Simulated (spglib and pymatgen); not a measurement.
```cif
data_Ce4Zn34
_chemical_formula_sum 'Ce4 Zn34'
_space_group_name_H-M_alt 'P63/mmc'
_space_group_IT_number 194
_space_group_name_Hall '-P 6c 2c'
_cell_length_a 8.98698
_cell_length_b 8.98698
_cell_length_c 8.80803
_cell_angle_alpha 90.000
_cell_angle_beta 90.000
_cell_angle_gamma 120.000
loop_
_atom_site_label
_atom_site_type_symbol
_atom_site_symmetry_multiplicity
_atom_site_Wyckoff_symbol
_atom_site_fract_x
_atom_site_fract_y
_atom_site_fract_z
_atom_site_occupancy
Ce1 Ce 2 d 0.66667 0.33333 0.25000 1
Ce2 Ce 2 b 0.00000 0.00000 0.25000 1
Zn1 Zn 12 j 0.04045 0.37022 0.25000 1
Zn2 Zn 6 g 0.50000 0.50000 0.50000 1
Zn3 Zn 4 f 0.33333 0.66667 0.10066 1
Zn4 Zn 12 k 0.32408 0.16204 0.02210 1
```

### Question
Do the factor-group analysis of the Γ-point phonons.

### Answer
Point group 6/mmm, 38 atoms in the primitive cell, 114 modes. Γ = 5A1g + 3A2g + 6B1g + 2B2g + 6E1g + 10E2g + 3A1u + 8A2u + 4B1u + 7B2u + 13E1u + 9E2u. Acoustic: A2u + E1u. IR active: 7A2u + 12E1u. Raman active: 5A1g + 6E1g + 10E2g. Silent: 3A2g + 6B1g + 2B2g + 3A1u + 4B1u + 7B2u + 9E2u. (Labels as in phonopy's character tables, standard setting.)

Structure: Materials Project mp-978252, relaxed with DFT. (spglib and pymatgen; tolerance 0.01 Å.)
